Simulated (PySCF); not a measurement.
disilene (H4Si2), SMILES [SiH2]=[SiH2]. Heavy atoms are numbered as in [SiH2:1]=[SiH2:2]. Hydrogens are named by the atom that carries them.

The structure is a stationary point at B3LYP-D3(BJ)/def2-TZVP.

Computed with ωB97X/def2-TZVPD run with PySCF.

Mulliken values depend strongly on the basis, most of all with diffuse functions as here. ESP charges are fitted to the potential on shells at 1.4 to 2.0 van der Waals radii. Atomic charges (e), one atom of each kind:

```tsv
atom	Mulliken	meta-Löwdin	ESP fit	IAO
Si1 (SiH2)	0.08	___	-0.13	0.17
H on Si1	-0.04	___	0.07	-0.09
```

Some entries are withheld; supply them. (An estimate is asked for; the answer gives what the named calculation found.)


- Si1 (SiH2), meta-Löwdin: 0.11
- H on Si1, meta-Löwdin: -0.06
